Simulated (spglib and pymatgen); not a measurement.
## Pr$_{2}$Zr$_{2}$O$_{7}$ structure problem

An unreduced description of a crystal follows.

```yaml
crystal:
  lattice:
    - [5.37688, 0.00000, -5.37688]
    - [5.37688, 5.37688, 10.75377]
    - [0.00000, -5.37688, -5.37688]
  atoms:
    - { symbol: O, position: [0.28435, 0.80286, 0.89063] }
    - { symbol: O, position: [0.28435, 0.21958, 0.72407] }
    - { symbol: O, position: [0.70107, 0.80286, 0.89063] }
    - { symbol: O, position: [0.74271, 0.26122, 0.84899] }
    - { symbol: O, position: [0.45107, 0.96958, 0.55735] }
    - { symbol: O, position: [0.03435, 0.96958, 0.97407] }
    - { symbol: O, position: [0.45107, 0.55286, 0.72391] }
    - { symbol: O, position: [0.70107, 0.21958, 0.30735] }
    - { symbol: O, position: [0.45107, 0.55286, 0.14063] }
    - { symbol: O, position: [0.03435, 0.55286, 0.14063] }
    - { symbol: O, position: [0.03435, 0.96958, 0.55735] }
    - { symbol: O, position: [0.99271, 0.51122, 0.59899] }
    - { symbol: O, position: [0.28435, 0.21958, 0.30735] }
    - { symbol: O, position: [0.70107, 0.80286, 0.47391] }
    - { symbol: Pr, position: [0.86771, 0.38622, 0.22399] }
    - { symbol: Pr, position: [0.36771, 0.38622, 0.22399] }
    - { symbol: Pr, position: [0.86771, 0.88622, 0.22399] }
    - { symbol: Pr, position: [0.86771, 0.38622, 0.72399] }
    - { symbol: Zr, position: [0.36771, 0.88622, 0.22399] }
    - { symbol: Zr, position: [0.86771, 0.88622, 0.72399] }
    - { symbol: Zr, position: [0.36771, 0.38622, 0.72399] }
    - { symbol: Zr, position: [0.36771, 0.88622, 0.72399] }
```

Problem. Find the space group, the conventional cell and the occupied Wyckoff positions.

Solution. Cubic, point group m-3m, Pearson symbol cF88; the primitive cell holds 22 atoms. Sites, in one of the equivalent choices of origin:

Space group Fd-3m, origin choice 1 (No. 227); a = b = c = 10.7538 Å, α = β = γ = 90.00°

| atom | site | symmetry | x | y | z |
|---|---|---|---|---|---|
| Pr | 16c | .-3m | 0.1250 | 0.1250 | 0.1250 |
| Zr | 16d | .-3m | 0.6250 | 0.6250 | 0.6250 |
| O | 48f | 2.mm | 0.0000 | 0.0000 | 0.2916 |
| O | 8a | -43m | 0.0000 | 0.0000 | 0.0000 |

The structure is the DFT-relaxed one (GGA, GGA+U or r2SCAN) of Materials Project entry mp-559426. (spglib and pymatgen; tolerance 0.01 Å.)
